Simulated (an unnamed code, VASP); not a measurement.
# Cross-check of Ta2NO2 (Ta2NO2 MXene monolayer) between VASP and the unnamed code, part 2 of 2

Aim: how closely do two programs agree when they are given the same cell, functional and k mesh? The structure shown is the start of the unnamed-code relaxation below; VASP solves that cell, so the two are compared at the walk's first step.

VASP 6.6.1 and the unnamed code.

So far: The structure; the unnamed code: relaxation, PBE.

### 3. VASP: single point, PBE, start cell

Level of this step: PBE, zero-moment start; plane waves and PAW (O, Ta_pv, N) (VASP).

The same cell, functional, mesh and smearing now go to VASP, with its own data sets.

Lines of VASP's logs that name or quote its potential files are left out.

Input file INCAR:

```
SYSTEM = Ta2NO2
PREC = Accurate
ENCUT = 520
EDIFF = 1E-06
NELM = 200
ISMEAR = -1
SIGMA = 0.05
LREAL = .FALSE.
ALGO = Normal
GGA = PE
NBANDS = 28
ISPIN = 2
MAGMOM = -0 -0 0 0 -0
LASPH = .TRUE.
LMAXMIX = 4
LORBIT = 11
LWAVE = .FALSE.
LCHARG = .FALSE.
ISIF = 2
LDIPOL = .TRUE.
IDIPOL = 3
DIPOL = 0.5 0.5 0.281
LVHAR = .TRUE.
GGA_COMPAT = .FALSE.
NELMDL = -8
KPAR = 2
```

Input file POSCAR:

```
Ta2NO2
1.0
    3.1545800000      0.0000000000      0.0000000000
   -1.5772900000      2.7319460000      0.0000000000
    0.0000000000      0.0000000000     33.6433780000
O Ta N
2 2 1
Direct
    0.3333334553      0.6666669107      0.2080647193
    0.6666667277      0.3333334553      0.3543546965
    0.6666667277      0.3333334553      0.2442124272
    0.3333334553      0.6666669107      0.3182069886
    0.0000000000      0.0000000000      0.2812096930
```

Input file KPOINTS:

```
Automatic mesh
0
Gamma
12 12 1
0 0 0
```

The projector-augmented-wave data sets are O, Ta_pv and N (PBE family, release 64).

The run is started by

```bash
> mpirun -np 2 vasp_std
```

Numbers of over 12 decimals in the logs are rounded to 6 here.

The program printed:

```text
[banner, memory and clock lines left out]
running    2 mpi-ranks, on    1 nodes
 distrk:  each k-point on    1 cores,    2 groups
 distr:  one band on    1 cores,    1 groups

 POSCAR found type information on POSCAR O TaN
 POSCAR found :  3 types and       5 ions
 LDA part: xc-table for (Slater+PW92), standard interpolation
 POSCAR, INCAR and KPOINTS ok, starting setup
 FFT: planning ... GRIDC
 FFT: planning ... GRID_SOFT
 FFT: planning ... GRID
 WAVECAR not read
 entering main loop
       N       E                     dE             d eps       ncg     rms          rms(c)
DAV:   1     0.326244726385E+03    0.32624E+03   -0.18914E+04  2552   0.109E+03
DAV:   2    -0.178082687550E+02   -0.34405E+03   -0.33582E+03  2808   0.280E+02
DAV:   3    -0.575585377552E+02   -0.39750E+02   -0.39321E+02  2632   0.934E+01
DAV:   4    -0.586851987665E+02   -0.11267E+01   -0.11001E+01  2864   0.166E+01
DAV:   5    -0.587084359890E+02   -0.23237E-01   -0.23125E-01  2772   0.222E+00
DAV:   6    -0.587089990987E+02   -0.56311E-03   -0.56278E-03  2760   0.360E-01
DAV:   7    -0.587090192525E+02   -0.20154E-04   -0.20151E-04  2788   0.624E-02
DAV:   8    -0.587090200776E+02   -0.82510E-06   -0.82473E-06  2476   0.128E-02    0.320E+01
DAV:   9    -0.511539783538E+02    0.75550E+01   -0.40919E+01  2564   0.385E+01    0.135E+01
DAV:  10    -0.507581143825E+02    0.39586E+00   -0.51500E+00  2368   0.135E+01    0.848E+00
DAV:  11    -0.505706491082E+02    0.18747E+00   -0.13744E+00  2800   0.842E+00    0.133E+00
DAV:  12    -0.505287676152E+02    0.41881E-01   -0.20050E-01  2664   0.283E+00    0.439E-01
DAV:  13    -0.505302832349E+02   -0.15156E-02   -0.37004E-02  2660   0.109E+00    0.333E-01
DAV:  14    -0.505295206320E+02    0.76260E-03   -0.26692E-03  2604   0.344E-01    0.144E-01
DAV:  15    -0.505295322577E+02   -0.11626E-04   -0.70659E-04  2424   0.141E-01    0.252E-02
DAV:  16    -0.505295565526E+02   -0.24295E-04   -0.62250E-05  2948   0.409E-02    0.139E-02
DAV:  17    -0.505295768169E+02   -0.20264E-04   -0.37333E-06  2036   0.117E-02    0.113E-02
DAV:  18    -0.505296123289E+02   -0.35512E-04   -0.32559E-06  2072   0.106E-02    0.238E-03
DAV:  19    -0.505296283624E+02   -0.16033E-04   -0.53779E-07  1416   0.429E-03    0.161E-03
DAV:  20    -0.505296806815E+02   -0.52319E-04   -0.23337E-06  1956   0.582E-03    0.200E-03
DAV:  21    -0.505296986818E+02   -0.18000E-04   -0.46342E-07  1672   0.267E-03    0.189E-03
DAV:  22    -0.505297062235E+02   -0.75417E-05   -0.28178E-07  1488   0.268E-03    0.459E-04
DAV:  23    -0.505297084299E+02   -0.22063E-05   -0.18876E-07  1556   0.186E-03    0.548E-04
DAV:  24    -0.505297092806E+02   -0.85070E-06   -0.21745E-08  1280   0.740E-04
   1 F= -.50529709E+02 E0= -.50523406E+02  d E =-.126074E-01  mag=     0.0000
```

From OUTCAR (step 3):

```text
ion  position               nearest neighbor table
   1  0.333  0.667  0.208-   3 2.19   3 2.19   3 2.19
   2  0.667  0.333  0.354-   4 2.19   4 2.19   4 2.19
   3  0.667  0.333  0.244-   1 2.19   1 2.19   1 2.19   5 2.21   5 2.21   5 2.21   4 3.08   4 3.08
                             4 3.08
   4  0.333  0.667  0.318-   2 2.19   2 2.19   2 2.19   5 2.21   5 2.21   5 2.21   3 3.08   3 3.08
                             3 3.08
   5  0.000  0.000  0.281-   3 2.21   3 2.21   3 2.21   4 2.21   4 2.21   4 2.21

  LATTYP: Found a hexagonal cell.
 ALAT       =     3.1545800000
 C/A-ratio  =    10.6649309892

 Subroutine GETGRP returns: Found 12 space group operations
 (whereof  6 operations were pure point group operations)

The static configuration has the point symmetry C_3v.
 The point group associated with its full space group is D_3d.

 Found     19 irreducible k-points:

   k-points           NKPTS =     19   k-points in BZ     NKDIM =     19   number of bands    NBANDS=     28

   dimension x,y,z NGX =    24 NGY =   24 NGZ =  250
   dimension x,y,z NGXF=    48 NGYF=   48 NGZF=  500

   ENCUT  =  520.0 eV  38.22 Ry    6.18 a.u.   5.87  5.87 62.55*2*pi/ulx,y,z

   NELECT =      39.0000    total number of electrons

 k-points in reciprocal lattice and weights: Automatic mesh
   0.00000000  0.00000000  0.00000000       0.007
   0.08333333  0.00000000  0.00000000       0.042
   0.16666667  0.00000000  0.00000000       0.042
   0.25000000  0.00000000  0.00000000       0.042
   0.33333333  0.00000000  0.00000000       0.042
   0.41666667  0.00000000  0.00000000       0.042
   0.50000000  0.00000000  0.00000000       0.021
   0.08333333  0.08333333  0.00000000       0.042
   0.16666667  0.08333333  0.00000000       0.083
[...]
0.33333333  0.25000000  0.00000000       0.083
   0.33333333  0.33333333  0.00000000       0.014

 dipolmoment           0.000000      0.000000     -0.000007 electrons x Angstroem

 average (electrostatic) potential at core
       1 -79.7399       2 -79.7401       3 -48.1619       4 -48.1620       5 -74.4380

 E-fermi :  -3.4636

 spin component 1
 k-point     1 :       0.0000    0.0000    0.0000
  band No.  band energies     occupation
    ...
     17      -6.8425      1.00000
     18      -6.8425      1.00000
     19      -4.5269      1.00000
     20      -4.5269      1.00000
     21      -4.0234      0.99999
     22      -2.3161      0.00000
     23      -2.3161      0.00000
     24      -1.9920      0.00000
     25      -1.3812      0.00000
     26      -1.0187      0.00000
    ...

 k-point     2 :       0.0833    0.0000    0.0000
  band No.  band energies     occupation
    ...
     17      -7.0403      1.00000
     18      -6.8728      1.00000
     19      -4.6038      1.00000
     20      -4.2746      1.00000
     21      -3.9003      0.99984
     22      -2.2730      0.00000
     23      -2.2119      0.00000
     24      -1.8973      0.00000
     25      -1.2360      0.00000
     26      -1.0154      0.00000
    ...

 k-point     3 :       0.1667    0.0000    0.0000
  band No.  band energies     occupation
    ...
     17      -7.3714      1.00000
     18      -6.8446      1.00000
     19      -4.9912      1.00000
     20      -3.7456      0.99646
     21      -3.5009      0.67814
     22      -2.2340      0.00000
     23      -1.8742      0.00000
     24      -1.6225      0.00000
     25      -1.2396      0.00000
     26      -0.7876      0.00000
    ...

 k-point     4 :       0.2500    0.0000    0.0000
  band No.  band energies     occupation
    ...
     15      -8.1586      1.00000
     16      -7.9465      1.00000
     17      -7.5359      1.00000
     18      -7.1937      1.00000
     19      -5.3777      1.00000
     20      -3.1205      0.00104
     21      -3.0473      0.00024
     22      -2.3164      0.00000
     23      -1.3729      0.00000
     24      -1.2697      0.00000
    ...

 k-point     5 :       0.3333    0.0000    0.0000
  band No.  band energies     occupation
    ...
     15      -8.1734      1.00000
     16      -8.1284      1.00000
     17      -7.5262      1.00000
     18      -7.3153      1.00000
     19      -5.6683      1.00000
     20      -2.6836      0.00000
     21      -2.4115      0.00000
     22      -2.3303      0.00000
     23      -0.9253      0.00000
     24      -0.9251      0.00000
    ...

 k-point     6 :       0.4167    0.0000    0.0000
  band No.  band energies     occupation
    ...
     15      -8.3425      1.00000
     16      -8.0890      1.00000
     17      -7.4566      1.00000
     18      -7.3086      1.00000
     19      -5.8197      1.00000
     20      -2.7467      0.00000
     21      -1.8406      0.00000
     22      -1.7554      0.00000
     23      -0.6700      0.00000
     24      -0.6443      0.00000
    ...

  Total       -5.3469168     -5.3469152     -9.2560325      0.0000000     -0.0000000      0.0000000
  in kB      -29.5461404    -29.5461313    -51.1472397      0.0000000     -0.0000000      0.0000000
  external PRESSURE =     -36.7465038 kB  Pullay stress =       0.0000000 kB

  energy-cutoff  :      520.00
  volume of cell :      289.94
      direct lattice vectors                 reciprocal lattice vectors
     3.154580000  0.000000000  0.000000000     0.316999410  0.183019723  0.000000000
    -1.577290000  2.731946000  0.000000000     0.000000000  0.366039446  0.000000000
     0.000000000  0.000000000 33.643378000     0.000000000  0.000000000  0.029723531

 POSITION                                       TOTAL-FORCE (eV/Angst)
 -----------------------------------------------------------------------------------
     -0.00000      1.82130      7.00000         0.000000      0.000000      2.177137
      1.57729      0.91065     11.92169        -0.000000      0.000000     -2.177137
      1.57729      0.91065      8.21613        -0.000000     -0.000000     -0.614748
     -0.00000      1.82130     10.70556        -0.000000      0.000000      0.614748
      0.00000      0.00000      9.46084        -0.000000      0.000000     -0.000000
 -----------------------------------------------------------------------------------
    total drift:                               -0.000000     -0.001368     -0.002798

  FREE ENERGIE OF THE ION-ELECTRON SYSTEM (eV)
  ---------------------------------------------------
  free  energy   TOTEN  =       -50.5297092806 eV

  energy  without entropy=      -50.5171018598  energy(sigma->0) =      -50.52340557

 vacuum level on the upper side and lower side of the slab         2.514         2.514

 total charge
# of ion       s       p       d       tot
------------------------------------------
    1        1.572   3.372   0.000   4.944
    2        1.572   3.372   0.000   4.944
    3        0.271   6.206   2.248   8.725
    4        0.271   6.206   2.248   8.725
    5        1.235   2.512   0.000   3.747
--------------------------------------------------
tot          4.922  21.668   4.496  31.086

 magnetization (x)
# of ion       s       p       d       tot
------------------------------------------
    1       -0.000  -0.000   0.000  -0.000
    2       -0.000  -0.000   0.000  -0.000
    3        0.000   0.000   0.000   0.000
    4        0.000   0.000   0.000   0.000
    5       -0.000   0.000   0.000   0.000
--------------------------------------------------
tot         -0.000  -0.000   0.000  -0.000

[... 1 further part left out ...]
```

This run allows spin, but its moments start at zero, where symmetry between the spins tends to hold them. Its electron count is odd, so without a moment it is a metal by construction.

### 4. Comparison

Known differences besides the potentials themselves: the unnamed code cuts the interaction across the vacuum, VASP repeats the sheet with a dipole correction (LDIPOL); the data sets hold 43 valence electrons in the unnamed code (on its default PAW (the set named soft_2) files) and 39 in VASP; the cutoff is 420 eV in the unnamed code and 520 eV in VASP. Total energies have different zeros and are not compared.

Forces (eV/Å; atoms numbered as in POSCAR):

```
atom       unnamed x, y, z          VASP x, y, z
  O1   0.000, 0.000, 2.223   0.000, 0.000, 2.177
  O2  0.000, 0.000, -2.223  0.000, 0.000, -2.177
 Ta3  0.000, 0.000, -0.616  0.000, 0.000, -0.615
 Ta4   0.000, 0.000, 0.616   0.000, 0.000, 0.615
  N5   0.000, 0.000, 0.000   0.000, 0.000, 0.000
```

The forces differ by 17 meV/Å r.m.s., which is 2.0 % of the r.m.s. force of 0.826 eV/Å (both taken over all components). Moments aren't recorded for both runs of this pair, so they may hold unlike magnetic states. Where the cell holds vacuum, a pressure given here is an average over it and none of the material.

### 5. Summary of results

* r.m.s. force difference (single point, PBE, start cell): 2.0 % of the r.m.s. force

In words: The r.m.s. force difference is 2.0 % of the r.m.s. force (single point, PBE, start cell), within the 3 % picked in this series as the mark of a large difference. The data sets hold unlike numbers of valence electrons (43 in the unnamed code and 39 in VASP), so part of the differences may come from the potentials. How closely two codes agree says nothing of how well the functional describes the real material.

[Lines on the potential files, build, host, timing and source positions are cut from VASP's logs without a mark.]

[Logs are printed without paths, hosts, clocks, repeated set-up lines and the standing remarks that a program may print on its own settings, such as how far it seeks lower states.]

[Hosts, paths, dates, database ids (printed as entryN), source tags and the programs' standing remarks are cut or masked in the printed files.]

[VASP runs that did not converge can be left out without a line of their own.]
